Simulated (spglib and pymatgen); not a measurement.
Tb$_{3}$S$_{3}$N: one structure

```cif
data_N4S12Tb12
_chemical_formula_sum 'Tb12 S12 N4'
_space_group_name_H-M_alt 'Pnma'
_space_group_IT_number 62
_space_group_name_Hall '-P 2ac 2n'
_cell_length_a 11.97909
_cell_length_b 3.84091
_cell_length_c 12.89911
_cell_angle_alpha 90.000
_cell_angle_beta 90.000
_cell_angle_gamma 90.000
loop_
_atom_site_label
_atom_site_type_symbol
_atom_site_symmetry_multiplicity
_atom_site_Wyckoff_symbol
_atom_site_fract_x
_atom_site_fract_y
_atom_site_fract_z
_atom_site_occupancy
Tb1 Tb 4 c 0.04783 0.25000 0.14324 1
Tb2 Tb 4 c 0.21135 0.25000 0.85996 1
Tb3 Tb 4 c 0.06627 0.25000 0.63214 1
S1 S 4 c 0.27588 0.25000 0.19163 1
S2 S 4 c 0.09315 0.25000 0.39984 1
S3 S 4 c 0.36690 0.25000 0.49066 1
N1 N 4 c 0.03496 0.25000 0.79842 1
```

Task: Compute the powder pattern for Cu Kα radiation (λ = 1.54184 Å).

Result: Simulated powder pattern, Cu Kα, λ = 1.54184 Å (kinematic, ideal powder, no thermal factors, no anomalous dispersion; the 30 strongest lines at most, above 1 %, up to 2θ = 90°):

```json
[
 {"2θ (°)": "13.73", "d (Å)": "6.450", "I/Imax (%)": "11", "hkl": "(002)"},
 {"2θ (°)": "14.79", "d (Å)": "5.990", "I/Imax (%)": "14", "hkl": "(200)"},
 {"2θ (°)": "16.32", "d (Å)": "5.432", "I/Imax (%)": "15", "hkl": "(201)"},
 {"2θ (°)": "26.25", "d (Å)": "3.395", "I/Imax (%)": "100", "hkl": "(302)"},
 {"2θ (°)": "27.59", "d (Å)": "3.233", "I/Imax (%)": "62", "hkl": "(210)"},
 {"2θ (°)": "27.66", "d (Å)": "3.225", "I/Imax (%)": "77", "hkl": "(004)"},
 {"2θ (°)": "28.05", "d (Å)": "3.182", "I/Imax (%)": "76", "hkl": "(112)"},
 {"2θ (°)": "28.46", "d (Å)": "3.136", "I/Imax (%)": "14", "hkl": "(211)"},
 {"2θ (°)": "30.65", "d (Å)": "2.917", "I/Imax (%)": "9.8", "hkl": "(401)"},
 {"2θ (°)": "32.13", "d (Å)": "2.786", "I/Imax (%)": "35", "hkl": "(113)"},
 {"2θ (°)": "33.10", "d (Å)": "2.707", "I/Imax (%)": "25", "hkl": "(311)"},
 {"2θ (°)": "35.28", "d (Å)": "2.544", "I/Imax (%)": "58", "hkl": "(312)"},
 {"2θ (°)": "38.10", "d (Å)": "2.362", "I/Imax (%)": "20", "hkl": "(410)"},
 {"2θ (°)": "38.69", "d (Å)": "2.328", "I/Imax (%)": "10", "hkl": "(313)"},
 {"2θ (°)": "39.47", "d (Å)": "2.283", "I/Imax (%)": "66", "hkl": "(214)"},
 {"2θ (°)": "40.15", "d (Å)": "2.246", "I/Imax (%)": "18", "hkl": "(502)"},
 {"2θ (°)": "43.23", "d (Å)": "2.093", "I/Imax (%)": "11", "hkl": "(503)"},
 {"2θ (°)": "44.95", "d (Å)": "2.017", "I/Imax (%)": "12", "hkl": "(215)"},
 {"2θ (°)": "46.86", "d (Å)": "1.939", "I/Imax (%)": "17", "hkl": "(512)"},
 {"2θ (°)": "47.33", "d (Å)": "1.920", "I/Imax (%)": "33", "hkl": "(020)"},
 {"2θ (°)": "47.73", "d (Å)": "1.905", "I/Imax (%)": "11", "hkl": "(414)"},
 {"2θ (°)": "48.07", "d (Å)": "1.893", "I/Imax (%)": "24", "hkl": "(306)"},
 {"2θ (°)": "49.16", "d (Å)": "1.853", "I/Imax (%)": "16", "hkl": "(116)"},
 {"2θ (°)": "51.59", "d (Å)": "1.771", "I/Imax (%)": "25", "hkl": "(610)"},
 {"2θ (°)": "54.01", "d (Å)": "1.698", "I/Imax (%)": "13", "hkl": "(316)"},
 {"2θ (°)": "54.93", "d (Å)": "1.672", "I/Imax (%)": "28", "hkl": "(322)"},
 {"2θ (°)": "55.71", "d (Å)": "1.650", "I/Imax (%)": "22", "hkl": "(024)"},
 {"2θ (°)": "59.54", "d (Å)": "1.553", "I/Imax (%)": "23", "hkl": "(614)"},
 {"2θ (°)": "69.76", "d (Å)": "1.348", "I/Imax (%)": "15", "hkl": "(326)"},
 {"2θ (°)": "77.30", "d (Å)": "1.234", "I/Imax (%)": "17", "hkl": "(912)"}
]
```

The structure is the DFT-relaxed one (GGA, GGA+U or r2SCAN) of Materials Project entry mp-18164. (spglib and pymatgen; tolerance 0.01 Å.)
